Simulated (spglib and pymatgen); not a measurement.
Total pair distribution g(r) of the ideal crystal, all pairs weighted alike, broadened by a Gaussian of σ = 0.08 Å:

| r (Å) | g(r) |
|---|---|
| 3.4 | 0.00 |
| 3.5 | 0.14 |
| 3.6 | 1.25 |
| 3.7 | 3.47 |
| 3.8 | 4.44 |
| 3.9 | 2.54 |
| 4.0 | 1.73 |
| 4.1 | 3.98 |
| 4.2 | 4.89 |
| 4.3 | 2.46 |
| 4.4 | 0.40 |
| 4.5 | 0.43 |
| 4.6 | 0.98 |
| 4.7 | 0.93 |
| 4.8 | 0.26 |
| 4.9 | 0.02 |
| 5.0 | 0.00 |
| 5.1 | 0.00 |
| 5.2 | 0.00 |
| 5.3 | 0.06 |
| 5.4 | 0.27 |
| 5.5 | 0.32 |
| 5.6 | 0.32 |
| 5.7 | 0.34 |
| 5.8 | 0.72 |
| 5.9 | 1.20 |
| 6.0 | 0.73 |

Pick the candidate that matches the pair distribution.
A. AlAs, P6₃mc (No. 186), a = b = 4.0024 Å, c = 6.5778 Å, α = β = 90.00°, γ = 120.00°
B. Cs3As, P6₃cm (No. 185), a = b = 10.8583 Å, c = 11.2922 Å, α = β = 90.00°, γ = 120.00°
C. CsI, Pmmn, origin choice 1 (No. 59), a = 5.5254 Å, b = 7.8331 Å, c = 5.4914 Å, α = β = γ = 90.00°
D. CsRb, Cmmm (No. 65), a = 6.0757 Å, b = 8.5063 Å, c = 8.3899 Å, α = β = γ = 90.00°

B, Cs3As, P6₃cm (No. 185), a = b = 10.8583 Å, c = 11.2922 Å, α = β = 90.00°, γ = 120.00°

Other candidates: AlAs, DFT-relaxed, Materials Project mp-8881; CsI, DFT-relaxed, Materials Project mp-1444738; CsRb, DFT-relaxed, Materials Project mp-1225895.

The structure is the DFT-relaxed one (GGA, GGA+U or r2SCAN) of Materials Project entry mp-542220. Worked out with spglib and pymatgen to 0.01 Å.
